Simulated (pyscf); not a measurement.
Elementary routes open to H₃Sn–SnH₃ (SMILES [SnH3][SnH3]) + HCl (SMILES Cl) in the gas phase (singlet surface):
A. Cl–SnH₂–SnH₃ (SMILES [Cl][SnH2][SnH3]) + H₂ (SMILES [H][H]) (H–Sn, Cl–H broken; Cl–Sn, H–H formed)
B. Cl–SnH₃ (SMILES [Cl][SnH3]) + SnH₄ (SMILES [SnH4]) (Sn–Sn, Cl–H broken; Cl–Sn, H–Sn formed)

Structures and frequencies: ωB97X-D3(BJ)/def2-SVP in PySCF.

Rank the routes by free-energy barrier at 900 K, lowest first, for ωB97M-D3(BJ)/def2-TZVP energies (ideal gas, 1 atm, RRHO with modes under 100 cm⁻¹ raised to 100, one conformer, R ln 2 for chiral ones without a mode under 150 cm⁻¹).

A (238.1 kJ/mol), B (269.2 kJ/mol)

Route A is the fastest of these, ahead of the next by 31.1 kJ/mol. The most stable products are those of A (ΔG = -64.8 kJ/mol), so kinetics and thermodynamics agree. At 298 K A is still the fastest. Only these routes are compared; each barrier is that of the saddle found, and lower ones may exist. Elements past Kr carry the def2 core potentials, without spin-orbit coupling.
